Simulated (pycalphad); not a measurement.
# Phase fractions of Cu-3.879Cr (wt.%)

Computed with pycalphad from the COST 507 light-alloy database (1999), at 1 atm. These are 1990s assessments: newer ones move some temperatures and phases. Amounts are mole fractions of atoms. Kinetics are ignored, which matters at the lower temperatures.

| T (K) | liquid | bcc | fcc |
|---|---|---|---|
| 1575 | 1.000 | - | - |
| 1500 | ___ | ___ | - |
| 1425 | 0.979 | 0.021 | - |
| 1350 | 0.971 | 0.029 | - |
| 1275 | - | 0.042 | 0.958 |
| 1200 | - | 0.044 | 0.956 |
| 1125 | - | 0.046 | 0.954 |
| 1050 | - | 0.046 | 0.954 |
| 975 | - | 0.047 | 0.953 |
| 900 | - | 0.047 | 0.953 |
| 825 | - | 0.047 | 0.953 |
| 750 | - | 0.047 | 0.953 |
| 675 | - | 0.047 | 0.953 |
| 600 | - | 0.047 | 0.953 |
| 525 | - | 0.047 | 0.953 |

What belongs in the gaps?


- 1500, liquid: 0.992
- 1500, bcc: 0.008
